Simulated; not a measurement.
Relaxation path of [dimethyl diselenide]+ (intended: bonds 6 C–H, 2 C–Se, 1 Se–Se) (torsions set: C1-Se2-Se3-C4 = 180 deg, Se2-Se3-C4-H8 = 0 deg). Calculation: B3LYP (VWN5)-D3(BJ)/def2-TZVP, unrestricted.

```xyz
10

C      1.9629    -1.4635     0.1895
Se     0.9722     0.1936     0.6026
Se    -0.9518    -0.1864    -0.5829
C     -1.9770     1.4564    -0.1952
H      3.0025    -1.2874     0.4496
H      1.8709    -1.6714    -0.8724
H      1.5646    -2.2864     0.7766
H     -1.3598     2.0706     0.4571
H     -2.9087     1.1941     0.3031
H     -2.1759     1.9807    -1.1277
```
Charge +1, spin multiplicity 2.

Energy above the end point at the optimiser's evaluations (trial steps that it rejected included):

```
evaluation | kcal/mol
        1 | #################### 1.44
        2 | ############################## 2.17
        3 | ######### 0.64
        4 | ######## 0.60
        5 | ######## 0.58
        6 | ####### 0.54
        7 | ####### 0.50
        8 | ####### 0.53
        9 | ###### 0.46
       10 | ####### 0.47
       11 | ###### 0.41
       12 | ##### 0.36
       13 | #### 0.29
       14 | ### 0.24
       15 | ### 0.20
       16 | # 0.06
       17 | # 0.05
       18 |  0.02
       19 |  0.01
       20 |  0.01
       21 |  0.00
       22 |  0.00
       23 |  0.00
       24 |  0.00
       25 |  0.00
       26 |  0.00
```

Distances along the way (Å):

| evaluation | Se3–C4 | C1–Se2 | C1–H5 |
|---|---|---|---|
| 1 | 1.97 | 1.97 | 1.09 |
| 6 | 1.97 | 1.96 | 1.09 |
| 11 | 1.97 | 1.96 | 1.09 |
| 16 | 1.97 | 1.96 | 1.09 |
| 21 | 1.96 | 1.96 | 1.09 |
| 26 | 1.96 | 1.96 | 1.09 |

Outcome: the intended bonds are there; minimum (C2h). <S²> = 0.75.
